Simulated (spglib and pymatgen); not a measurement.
Total pair distribution g(r) of the ideal crystal, all pairs weighted alike, broadened by a Gaussian of σ = 0.08 Å:

(r (Å), g(r)): (2.0, 0.00); (2.1, 0.05); (2.2, 0.61); (2.3, 2.27); (2.4, 3.57); (2.5, 2.87); (2.6, 1.16); (2.7, 0.22); (2.8, 0.06); (2.9, 0.21); (3.0, 0.32); (3.1, 0.51); (3.2, 0.92); (3.3, 2.17); (3.4, 3.45); (3.5, 2.81); (3.6, 1.29); (3.7, 0.50); (3.8, 0.24); (3.9, 0.26); (4.0, 0.46); (4.1, 1.07); (4.2, 1.15); (4.3, 0.56); (4.4, 0.45); (4.5, 0.70); (4.6, 0.75); (4.7, 0.97); (4.8, 1.44); (4.9, 1.34); (5.0, 0.70); (5.1, 0.43); (5.2, 0.49); (5.3, 1.29); (5.4, 1.36); (5.5, 0.64); (5.6, 0.73); (5.7, 1.33); (5.8, 1.96); (5.9, 2.15); (6.0, 1.48)

### Question
Which structure gives this pair distribution?
A. LiVS2, P-3m1 (No. 164), a = b = 3.4812 Å, c = 6.0486 Å, α = β = 90.00°, γ = 120.00°
B. CsV5S8, C2/m (No. 12), a = 17.6842 Å, b = 3.3655 Å, c = 8.9679 Å, α = γ = 90.00°, β = 103.46°
C. CsV3O8, P2₁/m (No. 11), a = 5.0286 Å, b = 8.5390 Å, c = 8.2924 Å, α = γ = 90.00°, β = 96.76°
D. V(MoS2)2, C2/m (No. 12), a = 12.8023 Å, b = 3.2270 Å, c = 6.0422 Å, α = γ = 90.00°, β = 114.32°

### Answer
B, CsV5S8, C2/m (No. 12), a = 17.6842 Å, b = 3.3655 Å, c = 8.9679 Å, α = γ = 90.00°, β = 103.46°

Other candidates: LiVS2, DFT-relaxed, Materials Project mp-7543; CsV3O8, DFT-relaxed, Materials Project mp-651814; V(MoS2)2, DFT-relaxed, Materials Project mp-555370.

Coordinates from mp-985699 of the Materials Project (computed, not measured). By spglib and pymatgen, symprec 0.01 Å.
